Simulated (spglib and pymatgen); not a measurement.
**NdTe₃ structure problem**

An unreduced description of a crystal follows.

```
NdTe3
1.0
    2.19407   -13.44935    -4.39112
    0.00000    26.89870     4.39112
    4.38814     0.00000     0.00000
Nd Te
2 6
Cartesian
  4.84595   7.88240   0.69485
  4.84595  -1.28199  -1.50071
  4.84595  22.29875   2.89041
  2.65188  18.74194   2.89041
  4.84595  11.20035   0.69485
  2.65188  14.75716   0.69485
  2.65188   1.30486  -1.50071
  2.65188   5.29555   0.69485
```

Question: Determine the space group and list the independent atoms.

Answer: Orthorhombic, point group mmm, Pearson symbol oS16; the primitive cell holds 8 atoms. Sites, in one of the equivalent choices of origin:

Space group Cmcm (No. 63); a = 4.388 Å, b = 26.899 Å, c = 4.391 Å, α = β = γ = 90.00°

| atom | site | symmetry | x | y | z |
|---|---|---|---|---|---|
| Nd | 4c | m2m | 0.0000 | 0.6703 | 0.2500 |
| Te | 4c | m2m | 0.0000 | 0.0742 | 0.2500 |
| Te | 4c | m2m | 0.0000 | 0.2063 | 0.7500 |
| Te | 4c | m2m | 0.0000 | 0.4259 | 0.2500 |

The structure is the DFT-relaxed one (GGA, GGA+U or r2SCAN) of Materials Project entry mp-740. (spglib and pymatgen; tolerance 0.01 Å.)
